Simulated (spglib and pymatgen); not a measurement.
Simulated powder pattern, Cu Kα1, λ = 1.54056 Å (kinematic, ideal powder, no thermal factors, no anomalous dispersion; the 14 strongest lines at most, above 1 %, up to 2θ = 90°):

| 2θ (°) | I/Imax (%) |
|---|---|
| 20.50 | 15 |
| 21.40 | 66 |
| 22.80 | 51 |
| 31.47 | 100 |
| 35.67 | 92 |
| 36.99 | 15 |
| 37.03 | 45 |
| 42.82 | 27 |
| 43.60 | 17 |
| 47.59 | 35 |
| 48.36 | 15 |
| 49.76 | 19 |
| 57.87 | 24 |
| 66.51 | 15 |

To which candidate does the pattern belong?
A) LaNiC2, Amm2 (No. 38), a = 3.9968 Å, b = 4.5388 Å, c = 6.1195 Å, α = β = γ = 90.00°
B) LaMg2Ni9, R-3m, hexagonal axes (No. 166), a = b = 4.8641 Å, c = 23.5060 Å, α = β = 90.00°, γ = 120.00°
C) LaMg2Ni, Cmcm (No. 63), a = 4.2200 Å, b = 10.1464 Å, c = 8.2961 Å, α = β = γ = 90.00°
D) Mg2SiNi3, R-3m, hexagonal axes (No. 166), a = b = 4.9487 Å, c = 10.9651 Å, α = β = 90.00°, γ = 120.00°

C, LaMg2Ni, Cmcm (No. 63), a = 4.2200 Å, b = 10.1464 Å, c = 8.2961 Å, α = β = γ = 90.00°

Other candidates: Mg2SiNi3, DFT-relaxed, Materials Project mp-15779; LaMg2Ni9, DFT-relaxed, Materials Project mp-5134; LaNiC2, DFT-relaxed, Materials Project mp-1018048.

Coordinates from mp-11200 of the Materials Project (computed, not measured). By spglib and pymatgen, symprec 0.01 Å.
